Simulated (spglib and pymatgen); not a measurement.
## Mn$_{3}$B$_{4}$W in Pm

Space group Pm (No. 6); a = 4.2858 Å, b = 2.9977 Å, c = 5.6513 Å, α = 90.00°, β = 90.34°, γ = 90.00°

| atom | site | symmetry | x | y | z |
|---|---|---|---|---|---|
| Mn | 1a | m | 0.8766 | 0.0000 | 0.1735 |
| Mn | 1b | m | 0.3752 | 0.5000 | 0.3221 |
| Mn | 1b | m | 0.1186 | 0.5000 | 0.8269 |
| B | 1a | m | 0.1184 | 0.0000 | 0.5268 |
| B | 1a | m | 0.3815 | 0.0000 | 0.0404 |
| B | 1b | m | 0.9030 | 0.5000 | 0.4576 |
| B | 1b | m | 0.6026 | 0.5000 | 0.9774 |
| W | 1a | m | 0.6241 | 0.0000 | 0.6752 |

Q: Decompose the zone-centre vibrations into irreducible representations and say which are IR or Raman active.

A: Point group m, 8 atoms in the primitive cell, 24 modes. Γ = 16A' + 8A''. Acoustic: 2A' + A''. IR active: 14A' + 7A''. Raman active: 14A' + 7A''. Silent: none. (Labels as in phonopy's character tables, standard setting.)

The structure is the DFT-relaxed one (GGA, GGA+U or r2SCAN) of Materials Project entry mp-1221797. Analysis: spglib and pymatgen, 0.01 Å.
